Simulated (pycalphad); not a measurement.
Computed with pycalphad from the COST 507 light-alloy database (1999), at 1 atm. The database dates from 1999; later assessments differ in places, in temperatures and in the compounds included.

## Al-5.99Zn-0.32Sn (at.%): equilibrium cooling sequence

```csv
T (K),phases above,phases below
908.9,liquid,fcc + liquid
474.5,fcc + liquid,fcc + hcp (Zn) + liquid
470.6,fcc + hcp (Zn) + liquid,bct (Sn) + fcc + hcp (Zn)
```

Changes were sought between steps of 40 K, so a narrower field can be missed.
